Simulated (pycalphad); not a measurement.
An equivalent pycalphad script:

```python
from pycalphad import Database, equilibrium, calculate, variables as v
import numpy as np
db = Database('COST507.tdb')
comps = ['AL', 'TA', 'VA']
phases = ['AL3M_D022', 'AL3TA2_H', 'AL3TA2_L', 'BCC_A2', 'FCC_A1', 'LIQUID', 'SIGMA']
eq = equilibrium(db, comps, phases, {v.X('TA'): 0.0136, v.T: np.arange(1850, 499, -25), v.P: 101325, v.N: 1}, output=['HM', 'SM'])
```

CALPHAD calculation (pycalphad, COST 507 light-alloy database (1999)), 1 atm. These are 1990s assessments: newer ones move some temperatures and phases. Phase fractions are per mole of atoms. Diffusion is slow at the low end, where real alloys seldom reach equilibrium.

Results at three of the temperatures:

```
T = 1750.00 K, P = 101325 Pa, N = 1 mol of atoms
G = -106612 J/mol, H = 53829 J/mol, S = 91.68 J/(mol K)  (SER reference)
chemical potentials (J/mol): Al -105367, Ta -196934
phase             fraction      x(Al)      x(Ta)
LIQUID              1.0000     0.9864     0.0136
```

```
T = 725.00 K, P = 101325 Pa, N = 1 mol of atoms
G = -27837 J/mol, H = 9782 J/mol, S = 51.89 J/(mol K)  (SER reference)
chemical potentials (J/mol): Al -26160, Ta -149456
phase             fraction      x(Al)      x(Ta)
FCC_A1              0.9462     0.9998   0.000157
AL3M_D022           0.0538     0.7500     0.2500
```

```
T = 625.00 K, P = 101325 Pa, N = 1 mol of atoms
G = -22860 J/mol, H = 6881 J/mol, S = 47.58 J/(mol K)  (SER reference)
chemical potentials (J/mol): Al -21169, Ta -145490
phase             fraction      x(Al)      x(Ta)
FCC_A1              0.9458     1.0000    4.6e-05
AL3M_D022           0.0542     0.7500     0.2500
```

Changes of the phase set, refined by bisection:

```json
[
 {"T (K)": "1491.7", "phases above": "liquid", "phases below": "AL3M_D022 + liquid"},
 {"T (K)": "934.0", "phases above": "AL3M_D022 + liquid", "phases below": "AL3M_D022 + fcc"}
]
```

Database names, with the compositions (at.%) that they take in these runs: AL3M_D022: Al 75 Ta 25. FCC_A1 is fcc.
